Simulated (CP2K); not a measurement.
**Several settings converged on Cs (Im-3m, 1 atom in the cell)**

```yaml
crystal:
  lattice:
    - [5.25634, 0.00000, 0.00000]
    - [-1.75211, 4.95573, 0.00000]
    - [-1.75211, -2.47786, 4.29178]
  atoms:
    - { symbol: Cs, position: [0.00000, 0.00000, 0.00000] }
```

Base method: PBEsol, GPW, DZVP-MOLOPT-SR-GTH basis, GTH-PBE potentials (GTH_POTENTIALS) (CP2K).

Base settings: CUTOFF = 500 Ry; REL_CUTOFF = 50 Ry; SMEAR/METHOD = GAUSSIAN; SIGMA = 0.1 eV; KPOINTS/SCHEME = MACDONALD 4 4 4 0.125 0.125 0.125; XC_FUNCTIONAL = PBE:PBESOL; Cs/BASIS_SET = DZVP-MOLOPT-SR-GTH; Cs/POTENTIAL = GTH-PBE-q9; METHOD = GPW; EPS_DEFAULT = 1e-10.

**The k-point mesh at a smearing width of 0.3 eV**

In this ladder: SIGMA = 0.3 eV.

```csv
KPOINTS/SCHEME,free energy less the last step's (meV/atom),pressure (GPa)
MONKHORST-PACK 3 3 3,-58.85,-0.05
MACDONALD 4 4 4 0.125 0.125 0.125,21.32,0.08
MONKHORST-PACK 5 5 5,-3.01,0.04
MACDONALD 6 6 6 0.08333333333 0.08333333333 0.08333333333,1.75,0.05
MONKHORST-PACK 9 9 9,-0.13,0.05
MACDONALD 10 10 10 0.05 0.05 0.05,0.04,0.05
MACDONALD 12 12 12 0.04166666667 0.04166666667 0.04166666667,0.00,0.05
MONKHORST-PACK 15 15 15,0.00,0.05
```

Coarsest KPOINTS/SCHEME that holds the free energy within 1 meV/atom of the last step, with all finer ones: MONKHORST-PACK 9 9 9; the step before is off by 1.7 meV/atom.

Coarsest KPOINTS/SCHEME that holds the pressure within 0.05 GPa of the last step, with all finer ones: MACDONALD 4 4 4 0.125 0.125 0.125; the step before is off by 0.10 GPa.

**The width of Methfessel-Paxton smearing**

In this ladder: SMEAR/METHOD = METHFESSEL_PAXTON; KPOINTS/SCHEME = MONKHORST-PACK 7 7 7.

Narrow widths need finer meshes than wide ones, so the last steps can hold mesh noise.

| SIGMA | free energy less the last step's (meV/atom) |
|---|---|
| 1 eV | -1.98 |
| 0.5 eV | -2.81 |
| 0.3 eV | -1.30 |
| 0.2 eV | -0.91 |
| 0.1 eV | -0.13 |
| 0.05 eV | 0.00 |

Widest SIGMA that holds the free energy within 0.5 meV/atom of the last step, with all finer ones: 0.1 eV; the step before is off by 0.91 meV/atom.

On the base run: the starting cell has typed, rounded lattice constants, without a prior relaxation at this level. Its lattice was rescaled by up to half a per cent. Values carry the incompleteness of an atom-centred basis.
